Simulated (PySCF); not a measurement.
Gas-phase reaction: 2 CH3SiHCl2 + c-Si3H6 ⇌ vinylsilane + 4 SiH2Cl

Method: PySCF energies (xtb for GFN2) plus ideal-gas RRHO corrections (1 bar). † marks an energy on the PBE0/def2-TZVP geometry and frequencies; other levels use their own. CCSD(T) freezes the core. 6-31G* has spherical d functions here. Open shells (unrestricted): SiH2Cl (multiplicity 2); the rest are closed-shell singlets. GFN2 has no spin-polarisation term. B3LYP is the form with VWN-RPA correlation. c-Si3H6, SiH2Cl: computed as isolated molecules; such fragments, hydroxides, amides, oligomers or adducts are transient or little studied in the gas. CCSD(T) isn't extrapolated to the basis-set limit; its ΔH°(298 K) is 674.2 kJ in def2-SVP and 709.2 kJ in def2-TZVPP. The harmonic model lacks anharmonicity and excited electronic states, which grow with temperature; levels with a mode under 35 cm⁻¹ are left out. Internal rotation in CH3SiHCl2, vinylsilane is treated as a harmonic vibration of one conformer, which makes the entropy rough.

ΔH° and ΔS° at 298 K: B3LYP/6-31G* 656 kJ, 371 J/K; CCSD(T)/def2-SVP† 674 kJ, 368 J/K; GFN2-xTB 449 kJ, 355 J/K; HF/6-31G* 503 kJ, 380 J/K; HF/def2-TZVP† 485 kJ, 368 J/K; PBE/def2-TZVP† 695 kJ, 368 J/K.

With the heat capacities included, give log10 K (1 bar) at 600, 800, 1000, 1400, 1600 K from B3LYP/6-31G*, CCSD(T)/def2-SVP†, GFN2-xTB, HF/6-31G*, HF/def2-TZVP†, PBE/def2-TZVP†.


```csv
T (K),B3LYP/6-31G*,CCSD(T)/def2-SVP†,GFN2-xTB,HF/6-31G*,HF/def2-TZVP†,PBE/def2-TZVP†
600,-37.9,-39.7,-20.7,-24.1,-23.2,-41.5
800,-23.8,-25.2,-11.1,-13.4,-12.9,-26.6
1000,-15.4,-16.6,-5.4,-7.0,-6.7,-17.7
1400,-5.9,-6.9,1.0,0.2,0.2,-7.6
1600,-3.0,-3.8,3.0,2.4,2.3,-4.5
```
